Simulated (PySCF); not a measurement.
Gas-phase reaction: 2 GaH + 2 N2H2 = Ga2H6 + 2 N2

Method: PySCF energies plus ideal-gas RRHO corrections (1 bar). † marks an energy on the PBE0/def2-TZVP geometry and frequencies; other levels use their own. MP2 and CCSD(T) freeze the core. 6-31G* has spherical d functions here. All species are closed-shell singlets. Ga: all electrons, no relativistic terms. GaH, Ga2H6: computed as isolated molecules; such fragments, hydroxides, amides, oligomers or adducts are transient or little studied in the gas. MP2 isn't extrapolated to the basis-set limit; its ΔH°(298 K) is -752.0 kJ in def2-SVP and -745.6 kJ in def2-TZVPP. CCSD(T) isn't extrapolated to the basis-set limit; its ΔH°(298 K) is -685.4 kJ in def2-SVP and -692.8 kJ in def2-TZVPP. The harmonic model lacks anharmonicity and excited electronic states, which grow with temperature; levels with a mode under 35 cm⁻¹ are left out.

| level | ΔE electronic, kJ | ΔH°(298 K), kJ | ΔS°(298 K), J/K | ΔG°(2500 K), kJ |
|---|---|---|---|---|
| BLYP/def2-TZVP† | -537 | -567 | -156 | -260 |
| CCSD(T)/def2-SVP† | -655 | -685 | -156 | -379 |
| HF/6-31G* | -635 | -676 | -156 | -375 |
| HF/def2-TZVP† | -649 | -679 | -156 | -373 |
| MP2/def2-SVP† | -722 | -752 | -156 | -445 |
| PBE/def2-SVP | -570 | -597 | -155 | -292 |
| PBE0/def2-QZVP† | -586 | -616 | -156 | -309 |
| PBE0/def2-SVP† | -590 | -620 | -156 | -313 |
| r2SCAN/def2-TZVP† | -646 | -676 | -156 | -370 |
| LDA/def2-TZVP† | -600 | -630 | -156 | -324 |
ΔH° is lowest at MP2/def2-SVP† and highest at BLYP/def2-TZVP†. No reference value is set beside these.
